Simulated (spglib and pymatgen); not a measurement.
Simulated powder pattern, Cu Kα, λ = 1.54184 Å (kinematic, ideal powder, no thermal factors, no anomalous dispersion; the 14 strongest lines at most, above 1 %, up to 2θ = 90°):

```tsv
2θ (°)	I/Imax (%)
25.80	55
36.03	30
36.42	34
39.04	100
49.52	28
52.16	10.0
56.67	14
62.75	22
63.01	14
66.78	21
72.65	8.3
74.78	6.9
83.86	9.5
85.70	19
```

Task: Pick the candidate that matches the pattern.
A) NdNi2B2C, I4/mmm (No. 139), a = b = 3.6811 Å, c = 9.9721 Å, α = β = γ = 90.00°
B) PrNi2B2C, I4/mmm (No. 139), a = b = 3.7133 Å, c = 9.9198 Å, α = β = γ = 90.00°
C) TbNi2B2C, I4/mmm (No. 139), a = b = 3.5665 Å, c = 10.2979 Å, α = β = γ = 90.00°
D) CeNi2B2C, I4/mmm (No. 139), a = b = 3.6306 Å, c = 10.1860 Å, α = β = γ = 90.00°

Result: A, NdNi2B2C, I4/mmm (No. 139), a = b = 3.6811 Å, c = 9.9721 Å, α = β = γ = 90.00°

Other candidates: TbNi2B2C, DFT-relaxed, Materials Project mp-6092; PrNi2B2C, DFT-relaxed, Materials Project mp-6140; CeNi2B2C, DFT-relaxed, Materials Project mp-10860.

The structure is the DFT-relaxed one (GGA, GGA+U or r2SCAN) of Materials Project entry mp-6102. (spglib and pymatgen; tolerance 0.01 Å.)
